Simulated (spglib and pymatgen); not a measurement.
# Tb(SiRu)2: one structure

```
Tb(SiRu)2
1.0
   -2.08412     2.08412     4.77518
    2.08412    -2.08412     4.77518
    2.08412     2.08412    -4.77518
Tb Si Ru
1 2 2
Direct
  0.00000   0.00000   0.00000
  0.63281   0.63281   0.00000
  0.36719   0.36719   0.00000
  0.25000   0.75000   0.50000
  0.75000   0.25000   0.50000
```

Task: Give the reciprocal lattice vectors (with 2π) and the volume of the Brillouin zone.

Result: rows in 1/Å:
```
0.0000  1.5074  0.6579
1.5074  0.0000  0.6579
1.5074  1.5074  0.0000
```

Zone volume 2.990 Å⁻³.

Task: Reduce the Γ-centred 8×8×8 Monkhorst–Pack mesh by symmetry and time reversal: how many points are left?

Result: 59 of 512.

The structure is the DFT-relaxed one (GGA, GGA+U or r2SCAN) of Materials Project entry mp-3678. (spglib and pymatgen; tolerance 0.01 Å.)
